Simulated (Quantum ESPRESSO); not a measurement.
# Rb2NaInI6: field gradients at the nuclei

```
InNaRb2I6
1.0
    0.00000     6.09350     6.09350
    6.09350     0.00000     6.09350
    6.09350     6.09350     0.00000
Rb Na In I
2 1 1 6
Direct
  0.75000   0.75000   0.75000
  0.25000   0.25000   0.25000
  0.50000   0.50000   0.50000
  0.00000   0.00000   0.00000
  0.75847   0.24153   0.24153
  0.24153   0.75847   0.75847
  0.24153   0.75847   0.24153
  0.75847   0.24153   0.75847
  0.24153   0.24153   0.75847
  0.75847   0.75847   0.24153
```
The geometry is a computed Materials Project entry, not a measured one. It is Rb2NaInI6 in Fm-3m; whether this form has been observed was not checked. Stability against distortions was not tested.

Convention: |Vzz| is the largest principal value, η_Q = (Vxx − Vyy)/Vzz, |C_Q| = |eQVzz/h|. Cores are frozen. I had no test against all-electron runs. Spin–orbit coupling is left out, a limit on I. Static lattice: thermal averaging is not included.

Quadrupole moments taken as inputs (sizes, barn, from the tables of PySCF and pymatgen): ⁸⁵Rb 0.276, ²³Na 0.104, ¹¹⁵In 0.77, ¹²⁷I 0.696.

Q: What do the calculations give at each independent site (field gradients by PBE PAW (JTH datasets; density from pw.x of a modified build of Quantum ESPRESSO, gradients reconstructed from it by a script), 30 Ha, k-mesh 3×3×3 through Γ)?

A: 
```tsv
site	site symmetry	Vzz (a.u.)	η_Q	∣C_Q∣ (MHz)
Rb (atoms 1, 2)	-43m	0	–	0 (⁸⁵Rb)
Na (atom 3)	m-3m	0	–	0 (²³Na)
In (atom 4)	m-3m	0	–	0 (¹¹⁵In)
I (atoms 5, 6, 7, 8, 9, 10)	4mm	4.401	0.00	720 (¹²⁷I)
```
